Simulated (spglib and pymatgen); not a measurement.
Cs$_{3}$ScF$_{6}$ in Fm-3m

```cif
data_Cs12F24Sc4
_chemical_formula_sum 'Cs12 Sc4 F24'
_space_group_name_H-M_alt 'Fm-3m'
_space_group_IT_number 225
_space_group_name_Hall '-F 4 2 3'
_cell_length_a 9.62584
_cell_length_b 9.62584
_cell_length_c 9.62584
_cell_angle_alpha 90.000
_cell_angle_beta 90.000
_cell_angle_gamma 90.000
loop_
_atom_site_label
_atom_site_type_symbol
_atom_site_symmetry_multiplicity
_atom_site_Wyckoff_symbol
_atom_site_fract_x
_atom_site_fract_y
_atom_site_fract_z
_atom_site_occupancy
Cs1 Cs 8 c 0.25000 0.25000 0.25000 1
Cs2 Cs 4 b 0.50000 0.50000 0.50000 1
Sc1 Sc 4 a 0.00000 0.00000 0.00000 1
F1 F 24 e 0.00000 0.00000 0.21010 1
```

Problem. What layers does a cut along (110) meet, and what is the surface unit cell?

Solution. Surface mesh 6.806 Å × 9.626 Å, angle 90.0°, area 65.52 Å². The stacking repeats (up to a lateral shift) every 3.403 Å. Layers (atoms within 0.1 Å grouped), per mesh:

| layer | height (Å) | atoms | formal charge | gap to next (Å) |
|---|---|---|---|---|
| 1 | 0.00 | F2 | -2 | 0.54 |
| 2 | 0.54 | F2 | -2 | 1.43 |
| 3 | 1.97 | Cs3 F2 Sc | +4 | 1.43 |

With formal charges Cs +1, Sc +3, F -1: the layers are charged, but a repeat unit that starts at layer 2 has no dipole, Tasker type II (non-polar for that cut).

Coordinates from mp-1112965 of the Materials Project (computed, not measured). Worked out with spglib and pymatgen to 0.01 Å.
